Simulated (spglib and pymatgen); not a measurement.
Space group Pnma (No. 62); a = 12.152 Å, b = 6.640 Å, c = 9.006 Å, α = 90.00°, β = 90.00°, γ = 90.00°

| atom | site | symmetry | x | y | z |
|---|---|---|---|---|---|
| Eu | 4c | .m. | 0.1434 | 0.2500 | 0.3952 |
| Tl | 4c | .m. | 0.1037 | 0.2500 | 0.8686 |
| P | 4c | .m. | 0.3464 | 0.2500 | 0.1227 |
| S | 8d | 1 | 0.2441 | 0.0017 | 0.1335 |
| S | 4c | .m. | 0.0669 | 0.7500 | 0.4266 |
| S | 4c | .m. | 0.4490 | 0.2500 | 0.3038 |

Q: List the strongest reflections for Fe Kα radiation (λ = 1.93735 Å).

A: Simulated powder pattern, Fe Kα, λ = 1.93735 Å (kinematic, ideal powder, no thermal factors, no anomalous dispersion; the 30 strongest lines at most, above 1 %, up to 2θ = 90°):

```csv
2θ (°),d (Å),I/Imax (%),hkl
22.18,5.037,12,(201)
24.96,4.482,100,(210)
26.52,4.223,31,(102)
31.55,3.563,83,(112)
33.93,3.320,52,(020)
34.92,3.228,13,(311)
37.19,3.038,19,(400)
37.53,3.012,66,(302)
38.84,2.913,7.6,(220)
41.37,2.743,56,(312)
43.58,2.610,63,(122)
50.96,2.252,21,(004)
51.22,2.241,35,(420)
51.48,2.231,22,(322)
55.53,2.080,14,(230)
56.83,2.036,16,(512)
57.56,2.012,28,(214)
59.23,1.960,16,(132)
60.01,1.937,12,(610)
61.53,1.894,9.4,(611)
62.64,1.863,12,(024)
64.76,1.809,7.8,(404)
65.80,1.783,15,(332)
71.40,1.660,12,(040)
73.04,1.628,8.8,(613)
75.16,1.588,22,(424)
78.71,1.528,12,(234)
83.43,1.456,7.8,(722)
83.57,1.454,15,(342)
83.58,1.454,9.6,(116)
```

Structure: Materials Project mp-657233, relaxed with DFT. By spglib and pymatgen, symprec 0.01 Å.
